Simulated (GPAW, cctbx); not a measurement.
## Bonding in Cr3SnN as X-rays see it

Question: by how much does bonding change the X-ray structure factors of Cr3SnN, and what does a routine refinement make of it?

The structure was built from the perovskite structure type, with a starting volume within about 10 % of a database entry's, and then relaxed; it need not be the stable form. All numbers below are calculated.

### 1. Find the equilibrium geometry

The density hangs on the geometry, so cell and atoms are relaxed first, with the symmetry held. The cutoff is set higher than for the density because stress converges slowly with plane waves.

Settings: GPAW 26.7.0, PBE, 900 eV, 5×5×5 k-points, Fermi–Dirac width 0.1 eV, spin-polarised, BFGS to 0.03 eV/Å.

```text
cell
1.0
     4.065150919    0.000000000    0.000000000
     0.000000000    4.065150919    0.000000000
     0.000000000    0.000000000    4.065150919
Sn N Cr
1 1 3
Direct
0.000000000 0.000000000 0.000000000
0.500000000 0.500000000 0.500000000
0.000000000 0.500000000 0.500000000
0.500000000 0.000000000 0.500000000
0.500000000 0.500000000 0.000000000
```

```console
$ OMP_NUM_THREADS=1 mpirun -n 4 gpaw python run.py > gpaw.log
```

```text
BFGS:    0      -41.171641        1.037660
BFGS:    1      -41.215367        0.945755
BFGS:    2      -41.404517        0.099698
BFGS:    3      -41.406851        0.006741
cell  3.9446 3.9446 3.9446  90.00 90.00 90.00
volume 61.377 A^3, largest force 0.000 eV/A, largest stress 0.09 GPa
```

After 3 steps the volume has changed by -8.6 % and the energy by -0.235 eV; the largest stress left is 0.09 GPa. It took 91 s on 4 cores of Arm Neoverse V1 (shared host), peak memory 1.1 GiB.

Relaxed structure: Pm-3m (no. 221), a = 3.9446 Å, b = 3.9446 Å, c = 3.9446 Å, α = 90.00°, β = 90.00°, γ = 90.00°.

| atom | mult. | x | y | z |
| --- | --- | --- | --- | --- |
| Sn1 | 1 | 0 | 0 | 0 |
| Cr1 | 3 | 0 | 1/2 | 1/2 |
| N1 | 1 | 1/2 | 1/2 | 1/2 |

### 2. Density and charge transfer

X-rays see the whole electron density, so the PAW density is rebuilt with its core regions. Subtracting spherical free atoms from the same code cancels the cores and leaves the deformation density Δρ, the part due to bonding.

Settings: PBE, 550 eV, 6×6×6 k-points, Fermi–Dirac width 0.1 eV, spin-polarised; primitive cell of 5 atoms.

```console
$ OMP_NUM_THREADS=1 mpirun -n 4 gpaw python run.py > gpaw.log
```

```text
|iter:   1|       0s |  -41.907063 | +0.19 |       |  +8.9750|
|iter:   2|       2s |  -41.377619 | -1.58 | -0.82 |  +8.8365|
|iter:   3|       3s |  -40.511724 | -0.94 | -0.86 |  +7.2235|
...
|iter:  14|      18s |  -40.879258c| -6.15 | -3.89 |  +2.6105|
|iter:  15|      20s |  -40.879245c| -6.87 | -4.48c|  +2.6095|
|iter:  16|      21s |  -40.879245c| -7.45c| -4.72c|  +2.6101|
```

```text
grid (48, 48, 48)  electrons 129.000  moved by bonding 1.209 e
deformation density beyond 0.5 A of the nuclei: max 0.152, min -0.277 e/A^3
atom        x       y       z   Voronoi charge  moment
Sn1    0.0000  0.0000  0.0000      0.040      -0.05
Cr2    0.0000  0.5000  0.5000      0.160       0.84
Cr3    0.5000  0.0000  0.5000      0.160       0.84
Cr4    0.5000  0.5000  0.0000      0.160       0.84
N 5    0.5000  0.5000  0.5000     -0.521      -0.04
mean inner potential of superposed free atoms 26.654 V
total magnetic moment 2.610 muB
```

Deformation density in a plane through the shortest contact of the Cr atom at the origin, in 0.01 e/Å³ (clipped at ±99); x from -1.6 to 3.6 Å, y from 2.4 down to -2.4 Å:

```text
  2   1  -3  -5   .   .  -4  -5   0   2   2   2   2  -1  -6  -3
  3   3   1  -3  -5  -5  -4   0   3   3   3   3   3   2  -1  -5
  3   3   3   2   1   1   2   3   3   3   3   3   3   3   3   2
  3   3   3   2   2   2   2   3   3   3   3   3   3   3   3   2
  9   5   1  -2  -5  -5  -3   0   4   8  10   9   7   3  -1  -4
 12  10  -1 -12 -18   . -14  -4   8  11   .  12  10   5  -8 -15
  .  11  -1 -25   .   . -33  -7  10  14   .   .  15   8 -13   .
 12  10  -1 -12 -18   . -14  -4   8  11   .  12  10   5  -8 -15
  9   5   1  -2  -5  -5  -3   0   4   8  10   9   7   3  -1  -4
  3   3   3   2   2   2   2   3   3   3   3   3   3   3   3   2
  3   3   3   2   1   1   2   3   3   3   3   3   3   3   3   2
  3   3   1  -3  -5  -5  -4   0   3   3   3   3   3   2  -1  -5
  2   1  -3  -5   .   .  -4  -5   0   2   2   2   2  -1  -6  -3
```

Atoms in or within 0.15 Å of the plane: Cr (0.0, 0.0), N (2.0, 0.0) Å. Dots mark points within about 0.45 Å of a nucleus; large values next to them are atomic features.

N gains most (-0.52 e) and Cr loses most (+0.16 e), as electronegativity suggests. Such charges fall far short of formal ones, since overlapping free atoms already put density on their neighbours. Along the shortest contact from the Cr atom at the map's origin, Cr–N at 1.97 Å, Δρ is +0.04 e/Å³ at the midpoint; the highest value on the line, +0.15, lies at the edge of the range, 0.5 Å from N, and is an atomic rather than a bond feature: little sits at the middle, as in a polar contact, whose build-up shifts to the more electronegative atom. At the midpoints of other shortest contacts it is +0.02 (Sn–Cr, 2.79 Å) and +0.03 (Cr–Cr, 2.79 Å) e/Å³. Point values carry grid noise of about 0.01 e/Å³. The cell's moment is 2.61 μB; the largest inside an atomic sphere is 0.84 μB. The run needed 16 iterations, 30 s.

### 3. Structure factors

The Fourier components of Δρ, added to those of the free atoms, give the static X-ray structure factors; the Mott–Bethe relation turns them into the Fourier components V of the potential that fast electrons feel.

```text
static structure factors of the conventional cell: F in electrons, V (Mott-Bethe) in volts
   h  k  l      d  |F| table  |F| free   |F| DFT   change   |V| free  |V| DFT  change %
   0  1  0  3.9446    18.124    18.251    18.110   -0.142     0.870    1.035     18.9
   0  1  1  2.7893    27.441    27.536    27.828    0.292     3.174    3.005     -5.3
   1  1  1  2.2774    87.686    87.372    86.409   -0.963    10.701   11.074      3.5
   0  2  0  1.9723    90.375    90.120    89.570   -0.551    11.294   11.454      1.4
   0  2  1  1.7641    16.776    16.805    16.850    0.045     0.510    0.500     -2.0
   1  2  1  1.6104    22.723    22.727    22.937    0.209     1.989    1.949     -2.0
   0  2  2  1.3946    74.426    74.417    74.255   -0.162     7.928    7.951      0.3
   1  2  2  1.3149    15.658    15.621    15.689    0.068     0.436    0.427     -2.0
   0  3  0  1.3149    15.658    15.621    15.759    0.138     0.436    0.418     -4.1
   0  3  1  1.2474    20.160    20.137    20.124   -0.012     1.495    1.496      0.1
   1  3  1  1.1893    62.134    62.190    62.194    0.004     5.579    5.578     -0.0
   2  2  2  1.1387    64.600    64.694    64.636   -0.058     6.227    6.232      0.1
   0  3  2  1.0940    14.583    14.549    14.682    0.133     0.398    0.386     -3.0
   1  3  2  1.0542    18.393    18.388    18.400    0.012     1.213    1.212     -0.1
```

The largest X-ray change is -0.96 e on 111, 1.1 % of |F|. For electrons V goes as (Z − F)/g², so a change of F counts against Z − F, which is small at low angle and wherever the atoms' terms cancel: |V| of 010 moves by +18.9 % (0.87 to 1.03 V) against -0.8 % in |F|. The tabulated Hartree–Fock atoms differ from the free DFT atoms by up to 0.31 e, so the choice of reference atom matters too.

### 4. What a spherical-atom refinement makes of it

Routine crystallography fits spherical atoms. To see the bias, intensities are simulated from tabulated atoms plus the DFT change ΔF, so that bonding alone can misfit (2800 reflections of the full sphere, merged to the counts below, to 0.45 Å, 0.5 % proportional noise plus counting noise, assumed isotropic U as listed, Δρ smeared by the mean U) and refined with cctbx over different ranges.

```
                    range  data      R1  GooF  U Sn1 (true 0.0043)  U Cr1 (true 0.0056)  U N1 (true 0.0079)  largest shift (Å)  Δρ max, min (e/Å³)
                 all data   101  0.0025  1.55               0.0043               0.0056              0.0079             0.0000         0.22, -0.30
 low resolution, d > 0.84    23  0.0031  2.65               0.0041               0.0056              0.0072             0.0000         0.15, -0.19
     high order, d < 0.75    71  0.0020  0.92               0.0043               0.0056              0.0080             0.0000         0.09, -0.10
occupancies free, d > 0.7    33  0.0018  1.40               0.0043               0.0053              0.0094             0.0000         0.06, -0.10
```

With all data GooF is 1.55, so the misfit of spherical atoms stands above the noise; the top residual peak lies 0.00 Å from N and 1.97 Å from Cr, on the atom. No U is off by more than 3 s.u. at low resolution. Symmetry fixes every coordinate, so the shifts are zero by construction. With Sn1 held at 1 and the scale free, the other occupancies refine to Cr1 0.991(0.002) and N1 1.042(0.010), on sites that are all full: they absorb part of the misfit, and only ratios to the fixed site mean anything.

### 5. Answer

Bonding moves 1.21 e in the primitive cell of Cr3SnN and changes the structure factors of the conventional cell in the table above by at most 0.96 e (111, 1.1 %). The shortest bond, Cr–N, has Δρ = +0.04 e/Å³ at its midpoint, low for a shared bond; with the charge transfer this is a polar contact. With all data GooF is 1.55, so the misfit of spherical atoms stands above the noise. Limits: static density, frozen cores, no spin–orbit coupling; a ferromagnetic start is the only order tried, and the real ground state may be antiferromagnetic or insulating; no Hubbard U on Cr.

[Outputs are excerpts: Python notices, other lines and further rows are left out; steps that failed or that the build refused (PBEsol, TPSS) are not shown.]

[Logs are printed without paths, hosts, clocks, repeated set-up lines and the standing remarks that a program may print on its own settings, such as how far it seeks lower states.]
